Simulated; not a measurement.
Unnamed-code run on K2ScInCl6 (P1, 10 atoms in the cell): self-consistent single point.

Computed with HSE06, default PAW files made with PBE (plane waves; the unnamed code).

```xyz
10
Lattice="0.0000 5.5118 5.5118 5.5118 0.0000 5.5118 5.5118 5.5118 0.0000" Properties=species:S:1:pos:R:3 pbc="T T T"
K      8.3031     8.2353     8.2459
K      2.8220     2.7368     2.8521
Sc     0.0671    -0.0808    -0.0813
In     5.4950     5.5397     5.4837
Cl     2.4962     5.5789     5.4371
Cl     8.5633     5.6229     5.5475
Cl     5.3746     2.4568     5.5003
Cl     5.3953     8.5791     5.5404
Cl     5.5937     5.4225     2.5760
Cl     5.4959     5.5152     8.5045
```

Reference input (self-consistent single point, DFT, HSE06, plane waves, default PAW files made with PBE): basis.ecutwfc = 420 eV; kpoints.mp_grid.grid = 2 2 2; hamiltonian.xc = hse06; hamiltonian.pseudopotentials = {kind: paw} (the program's default PAW files); scf.occupations.method = gaussian; scf.occupations.width = 0.01 eV. This run's input differs from it in these lines:

Input for the unnamed code:
```diff
@@ -20,3 +20,3 @@
 kpoints:
-  mp_grid: { grid: [2, 2, 2] }
+  mp_grid: { grid: [2, 2, 2], shift: [0.0, 0.0, 0.5] }
 hamiltonian:
```

The program printed (abridged):

```
   [... inner SCF lines left out ...]
SCF 1 stopped early in 3 iterations: F = -17303.872999 eV  dr2 = 7.54e-4
Functional: x = pbe(κ = 0.804, μ = 0.2195149727645171) + 0.25 (exact − pbe) at short range (hse, ω = 0.20786987370883472 Å⁻¹), c = pbe(β = 0.06672455060314922); HSE06 as pw.x's `hse` composes it (authors' and Libxc's form: `xc: wpbeh`)
Exchange kernel: α = 0.2500, screened, ω = 0.2079 Å⁻¹, Wigner–Seitz truncation, v(0) = 1022.9640 eV·Å³, q-mesh 2×2×2, nearest image of the exchange supercell L = 15.59 Å, pair-density grid 30×30×30, without the augmentation charges, whose exchange [...]
SCF 2 stopped early in 7 iterations: F = -17314.270009 eV  dr2 = 1.37e-6
hybrid outer 1: dexx = +1.987e-2 eV, tail = 3.31e-5 eV
Exchange kernel: α = 0.2500, screened, ω = 0.2079 Å⁻¹, Wigner–Seitz truncation, v(0) = 1022.9640 eV·Å³, q-mesh 2×2×2, nearest image of the exchange supercell L = 15.59 Å, pair-density grid 30×30×30, without the augmentation charges, whose exchange [...]
SCF 3 converged in 4 iterations: F = -17314.269701 eV  dr2 = 1.44e-9
hybrid outer 2: dexx = +5.323e-7 eV, tail = 1.48e-8 eV, Δε = 1.41e-3 eV (about 3.17e-5 eV left of the loop's levels), ΔF = 1.21e-3 eV/Å (tail 2.80e-4)
hybrid SCF converged: 2 outer / 11 inner (+3 warm-up), last move |dexx| = 5.32e-7 eV, tail = 1.48e-8 eV
Stability not checked (fock_operator)
Free energy (F): -17314.269701 eV
Frozen-core exchange: fock
Internal energy: -17314.269701 eV  (E = F + TS)
E sigma→0 (E₀):  -17314.269701 eV
Fermi energy:    3.696835 eV
--- Forces (eV/Å), atoms counted from 1 ---
  atom   1  K      0.01189634    -0.02308928    -0.02303004
  atom   2  K      0.07194714    -0.02487538     0.02896474
  atom   3  Sc    -0.63475568     1.02569892     0.59801411
  atom   4  In     0.21370754    -0.21446714    -0.05842476
   [... lines left out ...]
  atom  10  Cl     0.01623157    -0.08325775     0.00973589
--- Stress (GPa, compression-positive) ---
       -0.130707       0.237903       0.049162
        0.237903       0.192455       0.113627
        0.049162       0.113627      -0.409862
  P = ⅓ Tr σ = -0.1160 GPa (-1.160 kbar)
  The stress holds the Pulay correction. Without it, at fixed plane waves, as pw.x and ABINIT print it: P = -0.1232 GPa
```

The run converged, with 14 iterations in all over 3 SCF loops. Against the reference run the free energy goes down by 2.2 meV/atom, the pressure hardly changes (-0.07 to -0.12 GPa), the largest force goes from 1.325 to 1.346 eV/Å and the gap on the mesh goes from 3.537 to 3.940 eV.

The starting cell comes from a database of computed structures (which also holds hypothetical and non-ambient phases and stackings), without a prior relaxation at this level. Its atoms were displaced at random from the sites of space group no. 225. Forces in this geometry exceed 1 eV/Å. The unnamed code's pressure includes its estimate of the finite-basis (Pulay) stress. Another mesh or the band path of this cell gives a smaller gap, so this value is not converged in the mesh.

Cost on one core of a shared machine: roughly 90 s.
